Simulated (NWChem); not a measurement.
Molecule: C3H4BrF; SMILES F/C=C(/Br)C

```xyz
9

C     -1.6971    -0.8798     0.0000
C     -0.2452    -0.5327     0.0000
Br     0.2008     1.3214     0.0000
C      0.7740    -1.4129     0.0000
F      0.5458    -2.7399     0.0000
H     -2.2072    -0.4637     0.8933
H     -1.8175    -1.9802     0.0000
H     -2.2072    -0.4637    -0.8933
H      1.8422    -1.1467     0.0000
```
Atoms are numbered in this order, from 1.

Computed with NWChem. Pople sets run with spherical d functions. Structure relaxed at the PBE-D3(BJ)/def2-SVP level. Level: PBE0/6-31G* with SMD (1 M gas to 1 M solution), gas-phase geometry.

For solvent n-hexane:

```yaml
cavity-dispersion-structure term (kcal/mol): -2.2
```

What are these values for solvent N,N-dimethylformamide?


- cavity-dispersion-structure term (kcal/mol) = -0.4
